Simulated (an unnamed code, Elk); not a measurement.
**How far do independent atoms describe AsO2F?**

Structure refinements treat a crystal as free atoms side by side. For a made-up structure of AsO2F (cell and positions from a PBEsol relaxation) the runs below show what the calculated density changes in F(hkl).

Program: Elk 11.2.3 (patched build). Level of theory: DFT, PBE, all-electron APW+lo, Dirac cores, scalar-relativistic bands, static density, no spin. Results are calculated unless marked as measured.

The structure was built from a prototype and need not be the compound's stable phase.

## (1) The structure

Symmetry: Cm, No. 8, monoclinic system. Conventional cell: a = 10.394 Å, b = 2.895 Å, c = 5.003 Å, α = 90.00°, β = 112.80°, γ = 90.00°. Nearest to As lie 3 O at 1.60 to 1.79 Å and 1 F at 1.71 Å. F has 1 As at 1.71 Å nearest. O has 2 As at 1.79 Å nearest. Nearest to O lie 1 As at 1.60 Å. Farther neighbours and most contacts between anions are not listed.

## (2) Ground state and structure factors

An all-electron density is needed, since X-rays see the cores too. Task 0 finds the density and task 195 Fourier-transforms it; tshift is off so that phases refer to the origin typed.

File elk.in:

```
tasks
  0
  195

xctype
  20

spinpol
  .false.

rgkmax
  7.0

gmaxvr
  14.0

lmaxo
  7

lmaxapw
  8

swidth
  0.002

tshift
  .false.

ramdisk
  .false.

hmaxvr
  5.5

maxscl
  120

epspot
  1e-06

sppath
  './'

avec
  10.56956121496 -2.73547242836 -1.46446637343
  10.56956121496 2.73547242836 -1.46446637343
  -3.85619928524 0.00000000000 8.63238503028

atoms
  3
  'As.in'
  1
  0.9890284038 0.9890284038 0.9194465568   0.000000 0.000000 0.000000
  'F.in'
  1
  0.1496858442 0.1496858442 0.2606950855   0.000000 0.000000 0.000000
  'O.in'
  2
  0.4159025049 0.4159025049 -0.0113933907   0.000000 0.000000 0.000000
  0.9923832471 0.9923832471 0.6037517483   0.000000 0.000000 0.000000

ngridk
  8 8 5
```

On the command line:

```
> OMP_NUM_THREADS=4 elk
```

Numbers of over 12 decimals in the logs are rounded to 6 here.

What it wrote:

```text
┌─────────────────────────┐
│ Elk code version 11.2.3 │
└─────────────────────────┘

All units are atomic (Hartree, Bohr, etc.)

┌─────────────────────────────────────────────────┐
│ Ground-state run starting from atomic densities │
└─────────────────────────────────────────────────┘

Lattice vectors :
   10.56956121      -2.735472428      -1.464466373
   10.56956121       2.735472428      -1.464466373
  -3.856199285       0.000000000       8.632385030

Reciprocal lattice vectors :
  0.3168408500      -1.148464383      0.1415369513
  0.3168408500       1.148464383      0.1415369513
  0.1075027976      0.6594161308E-17  0.7758849374

Unit cell volume      :    468.2759390
Brillouin zone volume :   0.5297094999

Muffin-tin inner radius fraction :   0.1000000000E-01

Nuclei treated as point charges

Species : 1 (As)
 parameters loaded from : As.in
 name : arsenic
 nuclear charge    :   -33.00000000
 electronic charge :    33.00000000
 atomic mass :    136573.7220
 muffin-tin radius :    1.459866447
 number of radial points in muffin-tin :    993
 inner part over the whole radius :   0.9936091393E-02
 number on inner part of muffin-tin    :    693
 approximate nuclear radius :   0.7712558785E-04
 number of mesh points to nuclear radius :    352
 atomic positions (lattice), magnetic fields (Cartesian) :
  1 :   0.98902840  0.98902840  0.91944656    0.00000000  0.00000000  0.00000000

Species : 2 (F)
 parameters loaded from : F.in
 name : fluorine
 nuclear charge    :   -9.000000000
 electronic charge :    9.000000000
 atomic mass :    34631.97045
 muffin-tin radius :    1.446949714
 number of radial points in muffin-tin :    593
 inner part over the whole radius :   0.9963745020E-02
 number on inner part of muffin-tin    :    406
 approximate nuclear radius :   0.5278478738E-04
 number of mesh points to nuclear radius :    178
 atomic positions (lattice), magnetic fields (Cartesian) :
  1 :   0.14968584  0.14968584  0.26069509    0.00000000  0.00000000  0.00000000

Species : 3 (O)
 parameters loaded from : O.in
 name : oxygen
 nuclear charge    :   -8.000000000
 electronic charge :    8.000000000
 atomic mass :    29165.12205
 muffin-tin radius :    1.513390306
 number of radial points in muffin-tin :    593
 inner part over the whole radius :   0.9764485633E-02
 number on inner part of muffin-tin    :    405
 approximate nuclear radius :   0.5115538663E-04
 number of mesh points to nuclear radius :    175
 atomic positions (lattice), magnetic fields (Cartesian) :
  1 :   0.41590250  0.41590250  0.98860661    0.00000000  0.00000000  0.00000000
  2 :   0.99238325  0.99238325  0.60375175    0.00000000  0.00000000  0.00000000

Total number of atoms per unit cell :    4
Total muffin-tin volume :    54.76045408
 ratio of muffin-tin to unit cell volume :   0.1169405676

Spin treatment :
 spin-unpolarised

Number of Bravais lattice symmetries :    4
Number of crystal symmetries         :    2
Crystal has no inversion symmetry
Complex Hermitian eigensolver will be used

k-point grid :      8     8     5
k-point offset :    0.000000000       0.000000000       0.000000000
k-point set is reduced with full crystal symmetry group
Total number of k-points :      180

Muffin-tin radius times maximum |G+k| :    7.000000000
 using average radius
Maximum |G+k| for APW functions       :    4.718891606
Maximum (1/2)|G+k|²                   :    11.13396899
Maximum |G| for potential and density :    14.00000000
Constant for pseudocharge density :    5
 order of it for each species :   12  12  12
 order of it for pair densities of each species (exact exchange by exxq0 0: 13) :    9   9  10
Radial integration step length :    1

G-vector grid sizes :     50    50    45
Number of G-vectors :    21743

Maximum angular momentum used for
 APW functions            :    8
 outer part of muffin-tin :    7
 inner part of muffin-tin :    2

Total nuclear charge    :   -58.00000000
Total core charge       :    24.00000000
Total valence charge    :    34.00000000
[...]
correlation                 :     -2.483080
 electron entropic           :    -0.45539774459876E-11
 total energy                :     -2511.5444031863

Density of states at Fermi energy :   0.4986132128E-07
 (states/Hartree/unit cell)

Estimated indirect band gap :   0.1598542200
 from k-point 27 to k-point 1
Estimated direct band gap   :   0.1599313538
 at k-point 1

Charges :
 core                        :    24.00000000
 valence                     :    34.00000000
 interstitial                :    7.250898620
 muffin-tins (core leakage)
  species : 1 (As)
   atom 1                    :    28.25752598     (  0.4217398125E-01)
  species : 2 (F)
   atom 1                    :    7.941282378     ( -0.2055202550E-06)
  species : 3 (O)
[...]
total in muffin-tins        :    50.74910138
 total calculated charge     :    57.95781679
 total charge                :    58.00000000
 error                       :   0.4218320914E-01

RMS change in Kohn-Sham potential (target) :    1.121182705     (  0.1000000000E-05)
Absolute change in total energy (target)   :   0.1244491143     (  0.1000000000E-03)

[... loops 3 to 17 left out ...]

┌──────────────────┐
│ Loop number : 18 │
└──────────────────┘

Energies :
 Fermi                       :     0.16913584570655E-01
 sum of occupied eigenvalues :     -1442.3425509517
 electron kinetic            :      2562.1914449770
 core electron kinetic       :      2320.9475829251
 Coulomb                     :     -4962.2490491531
 Coulomb potential           :     -3860.0404833757
 nuclear-nuclear             :     -223.22567577907
 electron-nuclear            :     -5621.9872385055
 Hartree                     :      882.96386513142
 Madelung                    :     -3032.2288074653
 xc potential                :     -144.49351255302
 exchange                    :     -108.84066197903
 correlation                 :     -2.489832
 electron entropic           :    -0.65932911289817E-08
 total energy                :     -2511.3880981954

Density of states at Fermi energy :   0.1142060462E-03
 (states/Hartree/unit cell)

Estimated indirect band gap :   0.5138710818E-01
 from k-point 27 to k-point 1
Estimated direct band gap   :   0.5152789621E-01
 at k-point 1

Charges :
 core                        :    24.00000000
 valence                     :    34.00000000
 interstitial                :    7.945605818
 muffin-tins (core leakage)
  species : 1 (As)
[...]
species : 2 (F)
[...]
species : 3 (O)
[...]
total in muffin-tins        :    50.05439418
 total calculated charge     :    57.95924040
 total charge                :    58.00000000
 error                       :   0.4075959946E-01

RMS change in Kohn-Sham potential (target) :   0.2720202726E-06 (  0.1000000000E-05)
Absolute change in total energy (target)   :   0.2302032499E-05 (  0.1000000000E-03)

Convergence targets achieved

┌──────────────────┐
│ Loop number : 19 │
└──────────────────┘

Energies :
 Fermi                       :     0.16913587257621E-01
 sum of occupied eigenvalues :     -1442.3425509768
 electron kinetic            :      2562.1914450419
 core electron kinetic       :      2320.9475830120
 Coulomb                     :     -4962.2490495205
 Coulomb potential           :     -3860.0404833112
 nuclear-nuclear             :     -223.22567577907
 electron-nuclear            :     -5621.9872392988
 Hartree                     :      882.96386555728
 Madelung                    :     -3032.2288078649
 xc potential                :     -144.49351270757
 exchange                    :     -108.84066189356
 correlation                 :     -2.489832
 electron entropic           :    -0.65932752145736E-08
 total energy                :     -2511.3880984128

Density of states at Fermi energy :   0.1142057505E-03
 (states/Hartree/unit cell)

Estimated indirect band gap :   0.5138711829E-01
 from k-point 27 to k-point 1
Estimated direct band gap   :   0.5152790636E-01
 at k-point 1

Charges :
 core                        :    24.00000000
 valence                     :    34.00000000
 interstitial                :    7.945605994
 muffin-tins (core leakage)
  species : 1 (As)
[...]
species : 2 (F)
   atom 1                    :    7.799446346     ( -0.2043905880E-06)
  species : 3 (O)
   atom 1                    :    6.896944734     (  0.5357096877E-07)
   atom 2                    :    6.876947004     (  0.5296328975E-07)
 total in muffin-tins        :    50.05439401
 total calculated charge     :    57.95924040
 total charge                :    58.00000000
 error                       :   0.4075959915E-01

┌──────────────────────────────┐
│ Self-consistent loop stopped │
└──────────────────────────────┘

Warning : core states of species 1 leak from the muffin-tin :   0.4074705872E-01

Wrote STATE.OUT
```

It took 10 min on 4 threads of Arm Neoverse V2, shared host; peak memory 0.23 GiB; 40 min of CPU time.

SFACRHO.OUT:

```text

h k l indices transformed by vhmat matrix:
   1.000000000       0.000000000       0.000000000    
   0.000000000       1.000000000       0.000000000    
   0.000000000       0.000000000       1.000000000    

      h      k      l  multipl.   |H|            Re(F)            Im(F)           |F|

      0      0      0      1   0.0000000       58.000003      0.20509399E-15   58.000003    
      1      1      0      1  0.69403410       38.119379      -3.2495308       38.257633    
     -1     -1      0      1  0.69403410       38.119379       3.2495308       38.257633    
      1      1     -1      1  0.72092091       34.369518       11.724269       36.314215    
     -1     -1      1      1  0.72092091       34.369518      -11.724269       36.314215    
      0      0     -1      1  0.78329706       26.446191       11.031004       28.654565    
      0      0      1      1  0.78329706       26.446191      -11.031004       28.654565    
      2      2     -1      1   1.1786714       15.629356       11.517629       19.414751    
     -2     -2      1      1   1.1786714       15.629356      -11.517629       19.414751    
      0     -1      0      2   1.1997463       31.781611      -6.8242758       32.506023    
      1      0      0      2   1.1997463       31.781611       6.8242758       32.506023    
     -1     -1     -1      1   1.2925743       12.092574       26.925362       29.516190    
      1      1      1      1   1.2925743       12.092574      -26.925362       29.516190    
      0     -1      1      2   1.3286046       19.177028      -13.122586       23.237054    
      0      1     -1      2   1.3286046       19.177028       13.122586       23.237054    
     -1     -1      2      1   1.3359937       22.422902      -2.9609690       22.617557    
      1      1     -2      1   1.3359937       22.422902       2.9609690       22.617557    
     -2     -2      0      1   1.3880682       22.062684       16.868873       27.772665
```

Elk indexes on the primitive cell of elk.in and gives |H| = 4π sin θ/λ in inverse bohr. Below, one row stands for each form hkl of the conventional cell (m members, Friedel mates merged), F is for one primitive cell and the density is static (no thermal factor). Free-atom factors are Waasmaier and Kirfel's, and R is Σm||F|−|F'||/Σm|F|. Elk warned that it couldn't find a linearisation energy, which lowers the accuracy of some states in this run and its variants.

| hkl | m | sin θ/λ (Å⁻¹) | abs F, DFT | neutral atoms | diff. | abs of complex diff. |
| --- | --- | --- | --- | --- | --- | --- |
| 200 | 2 | 0.104 | 38.258 | 38.317 | -0.060 | 0.060 |
| 001 | 2 | 0.108 | 36.314 | 36.691 | -0.377 | 0.399 |
| 2 0 -1 | 2 | 0.118 | 28.655 | 29.071 | -0.416 | 0.426 |
| 201 | 2 | 0.177 | 19.415 | 19.603 | -0.188 | 0.366 |
| 110 | 4 | 0.180 | 32.506 | 32.570 | -0.064 | 0.300 |
| 4 0 -1 | 2 | 0.194 | 29.516 | 29.330 | +0.187 | 0.476 |
| 1 1 -1 | 4 | 0.200 | 23.237 | 23.429 | -0.192 | 0.440 |
| 2 0 -2 | 2 | 0.201 | 22.618 | 22.630 | -0.012 | 0.580 |
| 400 | 2 | 0.209 | 27.773 | 27.653 | +0.120 | 0.284 |
| 002 | 2 | 0.217 | 24.799 | 25.009 | -0.210 | 0.398 |
| 111 | 4 | 0.221 | 32.205 | 31.914 | +0.291 | 0.537 |
| 3 1 -1 | 4 | 0.230 | 12.444 | 12.723 | -0.279 | 0.362 |
| 310 | 4 | 0.233 | 23.776 | 23.754 | +0.023 | 0.273 |
| 4 0 -2 | 2 | 0.236 | 22.106 | 22.315 | -0.209 | 0.210 |
| 1 1 -2 | 4 | 0.266 | 26.038 | 26.080 | -0.042 | 0.075 |
| 401 | 2 | 0.270 | 12.766 | 12.940 | -0.173 | 0.174 |
| 3 1 -2 | 4 | 0.274 | 14.060 | 14.266 | -0.206 | 0.222 |
| 202 | 2 | 0.275 | 16.248 | 16.430 | -0.182 | 0.191 |
| 311 | 4 | 0.281 | 21.225 | 21.093 | +0.132 | 0.222 |
| 6 0 -1 | 2 | 0.289 | 29.197 | 28.973 | +0.225 | 0.265 |
| 5 1 -1 | 4 | 0.296 | 21.864 | 21.889 | -0.025 | 0.107 |
| 112 | 4 | 0.297 | 28.255 | 28.186 | +0.068 | 0.076 |

## (3) The highest occupied states alone

An energy window below the Fermi level keeps the highest occupied states, to see at which angles they scatter; shallow core shells can lie inside it and anion s states outside. No new self-consistency is needed.

elk.in: that of step 2 with these lines changed.

```diff
@@ -1,3 +1,2 @@
 tasks
-  0
   195
@@ -40,2 +39,5 @@
 
+wsfac
+  -0.424080 0.316910
+
 sppath
```

On the command line:

```
> OMP_NUM_THREADS=4 elk
```

What it wrote:

```text
┌─────────────────────────────────┐
│ Elk code version 11.2.3 started │
└─────────────────────────────────┘

Info(readinput): the functional depends on the density's gradient
 muffin-tin radial points multiplied by    2.00000
 (not where nrmtscf is given)

┌────────────────────┐
│ Current task : 195 │
└────────────────────┘
Info(checkmt): changed muffin-tin radius of species 1 (As) from   2.4000 to   1.4599
Info(checkmt): changed muffin-tin radius of species 2 (F) from   2.0000 to   1.4469
Info(checkmt): changed muffin-tin radius of species 3 (O) from   1.8000 to   1.5134

Warning(linengy): could not find 1 linearisation energies in s.c. loop 1

Info(sfacrho): density structure factors written to SFACRHO.OUT

 Energy window :  -0.4240800000      0.3169100000

┌──────────────────┐
│ Elk code stopped │
└──────────────────┘
```

Wall time 6.2 s (4 threads); peak memory 0.17 GiB; 10 s of CPU time.

States within 12 eV below the Fermi level hold 18.00 electrons; any levels below the window count with the cores. Their amplitudes can exceed the total, where window and core parts have opposite phase:

| hkl | sin θ/λ (Å⁻¹) | abs F, window | abs F, all |
| --- | --- | --- | --- |
| 200 | 0.104 | 6.298 | 38.258 |
| 001 | 0.108 | 5.248 | 36.314 |
| 2 0 -1 | 0.118 | 2.022 | 28.655 |
| 201 | 0.177 | 5.963 | 19.415 |
| 110 | 0.180 | 5.618 | 32.506 |
| 4 0 -1 | 0.194 | 7.234 | 29.516 |
| 1 1 -1 | 0.200 | 1.875 | 23.237 |
| 2 0 -2 | 0.201 | 8.802 | 22.618 |
| 400 | 0.209 | 5.124 | 27.773 |
| 002 | 0.217 | 4.041 | 24.799 |

(Part 1 of 2 ends here.)

[Logs are printed without paths, hosts, clocks, repeated set-up lines and the standing remarks that a program may print on its own settings, such as how far it seeks lower states.]

[Hosts, paths, dates, database ids (printed as entryN), source tags and the programs' standing remarks are cut or masked in the printed files.]
